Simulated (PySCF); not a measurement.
Be3, SMILES [Be]1[Be][Be]1.

The structure is a stationary point at B3LYP-D3(BJ)/def2-TZVPD.

Level of theory: PBE/def2-TZVPD (PySCF).

The molecule is in vacuum.

| Item | Result |
|---|---|
| total energy | -43.95730 hartree |
| point group | D3h |
| highest occupied level | -4.91 eV |
| lowest empty level | -3.81 eV |
| orbital gap | 1.10 eV |
| dipole moment | 0.00 D |
| quadrupole, principal values (traceless, Buckingham form, about the centre of nuclear charge) | -1.67, -1.67, 3.34 D·Å |
| mean static polarisability | 124.3 bohr³ (18.42 Å³) |
| polarisability, principal values | 72.4, 150.3, 150.3 bohr³ |
